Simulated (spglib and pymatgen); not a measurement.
Space group C2/m (No. 12); a = 8.066 Å, b = 13.963 Å, c = 5.961 Å, α = 90.00°, β = 91.56°, γ = 90.00°

```csv
atom,site,symmetry,x,y,z
Sc,4h,2,0.5000,0.3177,0.5000
Sc,8j,1,0.1232,0.3797,0.2426
Sc,4i,m,0.2664,0.0000,0.2619
Sc,4g,2,0.0000,0.1502,0.0000
Ga,4i,m,0.0946,0.0000,0.6953
Ga,8j,1,0.2997,0.2013,0.2165
```

**Question.** Generate every atomic position in the conventional cell.

**Answer.** 32 atoms, in fractional coordinates:

```csv
atom,x,y,z
Sc,0.0000,0.1823,0.5000
Sc,0.0000,0.8177,0.5000
Sc,0.5000,0.3177,0.5000
Sc,0.5000,0.6823,0.5000
Sc,0.1232,0.3797,0.2426
Sc,0.1232,0.6203,0.2426
Sc,0.3768,0.1203,0.7574
Sc,0.3768,0.8797,0.7574
Sc,0.6232,0.1203,0.2426
Sc,0.6232,0.8797,0.2426
Sc,0.8768,0.3797,0.7574
Sc,0.8768,0.6203,0.7574
Sc,0.2336,0.5000,0.7381
Sc,0.2664,0.0000,0.2619
Sc,0.7336,0.0000,0.7381
Sc,0.7664,0.5000,0.2619
Sc,0.0000,0.1502,0.0000
Sc,0.0000,0.8498,0.0000
Sc,0.5000,0.3498,0.0000
Sc,0.5000,0.6502,0.0000
Ga,0.0946,0.0000,0.6953
Ga,0.4054,0.5000,0.3047
Ga,0.5946,0.5000,0.6953
Ga,0.9054,0.0000,0.3047
Ga,0.2003,0.2987,0.7835
Ga,0.2003,0.7013,0.7835
Ga,0.2997,0.2013,0.2165
Ga,0.2997,0.7987,0.2165
Ga,0.7003,0.2013,0.7835
Ga,0.7003,0.7987,0.7835
Ga,0.7997,0.2987,0.2165
Ga,0.7997,0.7013,0.2165
```

Structure: Materials Project mp-1179520, relaxed with DFT. Worked out with spglib and pymatgen to 0.01 Å.
